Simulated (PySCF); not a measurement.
Gas-phase reaction: SnCl4 = SnCl2 + 2 Cl

Method: PySCF energies plus ideal-gas RRHO corrections (1 bar). † marks an energy on the PBE0/def2-TZVP geometry and frequencies. MP2 and CCSD(T) freeze the core. Open shells (unrestricted): Cl (multiplicity 2); the rest are closed-shell singlets. Spin-orbit splitting is ignored; it lowers the true energy and changes the entropy of Cl. Sn: scalar-relativistic def2 core potential, no spin-orbit coupling. MP2 isn't extrapolated to the basis-set limit. CCSD(T) isn't extrapolated to the basis-set limit.

HF/def2-TZVP† gives ΔH°(298 K) = 378 kJ.

Task: What do CCSD(T)/def2-SVP†, CCSD(T)/def2-TZVPP†, MP2/def2-SVP† give?

Result: CCSD(T)/def2-SVP†: 484 kJ; CCSD(T)/def2-TZVPP†: 513 kJ; MP2/def2-SVP†: 522 kJ. For scale, ΔH°(298 K) is 378 kJ at this level, 537 kJ at ωB97M-V/def2-TZVP†, and runs from 369 to 620 kJ over the 18 levels computed.
